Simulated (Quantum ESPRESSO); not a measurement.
```
ZnO
1.0
    5.51757     0.00000     0.00000
    0.00000     5.51757     0.00000
    0.00000     0.00000     3.25878
Zn O
4 4
Direct
  0.18197   0.18197   0.50000
  0.81803   0.81803   0.50000
  0.31803   0.68197   0.00000
  0.68197   0.31803   0.00000
  0.81725   0.18275   0.50000
  0.18275   0.81725   0.50000
  0.31725   0.31725   0.00000
  0.68275   0.68275   0.00000
```
The geometry is a computed Materials Project entry, not a measured one. It is ZnO in P4₂/mnm; whether this form has been observed was not checked. Stability against distortions was not tested.

A lattice sum over point charges, one formal value an element (Zn +2, O -2), with no Sternheimer factor, costs far less than a self-consistent run. Taken along the main axis of each site's self-consistent tensor, it gives:

```json
[
 {"site": "Zn (atoms 1, 2, 3, 4)", "V along that axis, point charges (a.u.)": "0.030"},
 {"site": "O (atoms 5, 6, 7, 8)", "V along that axis, point charges (a.u.)": "-0.031"}
]
```

Task: How do the values of a PBE PAW density (pw.x of a modified build of Quantum ESPRESSO, JTH datasets) with the all-electron reconstruction of Petrilli and co-workers compare?

Result: 
```csv
site,"Vzz, PAW (a.u.)",PAW over point charges
Zn,0.466,16
O,-0.164,5.3
```
  Cores are frozen. Against all-electron runs on small test molecules, this scheme's |Vzz| missed by +4 % on Zn, −2 to +6 % on O.
